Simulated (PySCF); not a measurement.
Gas-phase reaction: 3 C2H5OH + 4 C3H6 (cyclic) = 3 C4H10 (n-butane) + 3 CH3CHO (ethanal)

Computed with PySCF and rigid-rotor harmonic-oscillator thermochemistry at 1 bar. 'Table' is the NASA 1993 thermochemical table (part measured, part estimated). S°(298 K) at PBE0/def2-TZVP differs from the NASA 1993 table for C2H5OH (-11 J/mol/K), C4H10 (n-butane) (-9 J/mol/K); whether the harmonic model or the table's entry is off was not settled. † marks an energy on the PBE0/def2-TZVP geometry and frequencies. MP2 freezes the core. All species are closed-shell singlets. No R ln 2 is added for the mirror-image form of C2H5OH. MP2 isn't extrapolated to the basis-set limit; its ΔH°(298 K) is -428.4 kJ in def2-SVP and -373.0 kJ in def2-TZVPP. The harmonic model lacks anharmonicity and excited electronic states, which grow with temperature; levels with a mode under 35 cm⁻¹ are left out. Internal rotation in C2H5OH, C4H10 (n-butane), CH3CHO (ethanal) is treated as a harmonic vibration of one conformer, which makes the entropy rough.

```tsv
level	ΔH°(298 K), kJ	minus table	ΔG°(600 K), kJ
table	-384.3	-	-345.7
BLYP/def2-TZVP†	-432.7	-48.4	-393.6
HF/def2-TZVP†	-432.3	-48.0	-393.2
M06-2X/def2-TZVP†	-330.5	53.8	-291.4
MP2/def2-SVP†	-428.4	-44.1	-389.4
PBE0/def2-SVP†	-378.9	5.4	-339.9
LDA/def2-TZVP†	-345.1	39.2	-306.0
ωB97M-V/def2-TZVP†	-388.8	-4.5	-349.8
ωB97X-V/def2-TZVP†	-381.1	3.2	-342.1
```
